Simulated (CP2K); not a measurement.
Input and output of a self-consistent single point for CdSe (P6_3mc, 8 atoms in the cell) (CP2K).

Computed with CP2K 2026.2 with PBE, GPW, DZVP-MOLOPT-SR-GTH basis, GTH-PBE potentials (GTH_POTENTIALS).

The change in words: lattice scaled by 0.98. Reference geometry:
```yaml
crystal:
  lattice:
    - [4.36315, 0.00000, 0.00000]
    - [-2.18157, 3.77860, 0.00000]
    - [0.00000, 0.00000, 14.28382]
  atoms:
    - { symbol: Cd, position: [0.00000, 0.00000, 0.00000] }
    - { symbol: Cd, position: [0.00000, 0.00000, 0.50000] }
    - { symbol: Cd, position: [0.66667, 0.33333, 0.75018] }
    - { symbol: Cd, position: [0.33333, 0.66667, 0.25018] }
    - { symbol: Se, position: [0.00000, 0.00000, 0.81216] }
    - { symbol: Se, position: [0.00000, 0.00000, 0.31216] }
    - { symbol: Se, position: [0.66667, 0.33333, 0.56329] }
    - { symbol: Se, position: [0.33333, 0.66667, 0.06329] }
```

Reference input (self-consistent single point, DFT PBE, GPW, DZVP-MOLOPT-SR-GTH basis, GTH-PBE potentials (GTH_POTENTIALS)): CUTOFF = 500 Ry; REL_CUTOFF = 50 Ry; SMEAR/METHOD = GAUSSIAN; SIGMA = 0.136 eV; KPOINTS/SCHEME = MONKHORST-PACK 4 4 1; GAMMA_CENTERED = T; XC_FUNCTIONAL = PBE; Cd/BASIS_SET = DZVP-MOLOPT-SR-GTH-q12; Cd/POTENTIAL = GTH-PBE-q12; Se/BASIS_SET = DZVP-MOLOPT-SR-GTH-q6; Se/POTENTIAL = GTH-PBE-q6; METHOD = GPW. This run's input differs from it in these lines:

```diff
@@ -64,5 +64,5 @@
     &CELL
-      A 4.36314600 0.00000000 0.00000000
-      B -2.18157300 3.77859500 0.00000000
-      C 0.00000000 0.00000000 14.28382100
+      A 4.27588300 0.00000000 0.00000000
+      B -2.13794200 3.70302300 0.00000000
+      C 0.00000000 0.00000000 13.99814500
       PERIODIC XYZ
@@ -71,9 +71,9 @@
       Cd       0.00000000     0.00000000     0.00000000
-      Cd       0.00000000     0.00000000     7.14191050
-      Cd       2.18157518     1.25953041    10.71543684
-      Cd      -0.00000218     2.51906459     3.57352634
-      Se       0.00000000     0.00000000    11.60074806
-      Se       0.00000000     0.00000000     4.45883756
-      Se       2.18157518     1.25953041     8.04593353
-      Se      -0.00000218     2.51906459     0.90402303
+      Cd       0.00000000     0.00000000     6.99907250
+      Cd       2.13794347     1.23433977    10.50112842
+      Cd      -0.00000247     2.46868323     3.50205592
+      Se       0.00000000     0.00000000    11.36873344
+      Se       0.00000000     0.00000000     4.36966094
+      Se       2.13794347     1.23433977     7.88501510
+      Se      -0.00000247     2.46868323     0.88594260
     &END COORD
```

Output, abridged:

```
 SCF WAVEFUNCTION OPTIMIZATION

  Step     Update method      Time    Convergence         Total energy    Change
     1 NoMix/Diag. 0.30E+00      -     2.01743371      -222.4792105673 -2.22E+02
     2 Broy./Diag. 0.30E+00      -     0.05475117      -222.0336437149  4.46E-01
     3 Broy./Diag. 0.30E+00      -     0.10777963      -222.0636446137 -3.00E-02
     4 Broy./Diag. 0.30E+00      -     0.00330120      -222.1648671254 -1.01E-01
     5 Broy./Diag. 0.30E+00      -     0.00276353      -222.1943321075 -2.95E-02
     6 Broy./Diag. 0.30E+00      -     0.00065102      -222.1852084287  9.12E-03
   [... 7 lines left out ...]
    14 Broy./Diag. 0.30E+00      -     0.00000450      -222.1599973048 -3.29E-06
    15 Broy./Diag. 0.30E+00      -     0.00000177      -222.1599966086  6.96E-07
    16 Broy./Diag. 0.30E+00      -     0.00000170      -222.1599989201 -2.31E-06
    17 Broy./Diag. 0.30E+00      -     0.00000027      -222.1599988690  5.11E-08
  *** SCF run converged in    17 steps ***

  Overlap energy of the core charge distribution:               0.00000000945338
  Self energy of the core charge distribution:               -375.08047607838006
  Core Hamiltonian energy:                                    114.61786474639501
  Hartree energy:                                              73.24489231782506
  Exchange-correlation energy:                                -34.94227847217211
  Smearing free energy correction:                             -0.00000139213803
  Fermi energy:                                                 0.13135528535803

  Total energy:                                              -222.15999886901758
  Total energy (extrapolated to sigma->0):                   -222.15999817294858

   [... lines left out ...]

 STRESS| Analytical stress tensor [bar]
 STRESS|                        x                   y                   z
 STRESS|      x        4.87366110390E+04  -1.56088736153E-01  -2.91053596076E-07
 STRESS|      y       -1.56088736153E-01   4.87364294525E+04  -2.13346090041E-02
 STRESS|      z       -2.91053596076E-07  -2.13346090041E-02   4.49721803751E+04
 STRESS| 1/3 Trace                                             4.74817402888E+04
```

The run converged in 17 iterations. Against the reference run the free energy rises by 31.7 meV/atom, the pressure goes from 1.30 to 4.75 GPa, the largest force goes from 0.095 to 0.116 eV/Å and the gap on the mesh goes from 0.524 to 0.662 eV.

The starting cell was generated: these elements placed on a structure prototype, without a prior relaxation; it need not be a known phase or ordering of this composition. For this run, on top of that: lattice scaled by 0.98. Values carry the incompleteness of an atom-centred basis. With a pressure of about 5 GPa the cell is away from its equilibrium volume at this level.

Cost on one core of a shared machine: roughly 40 s.
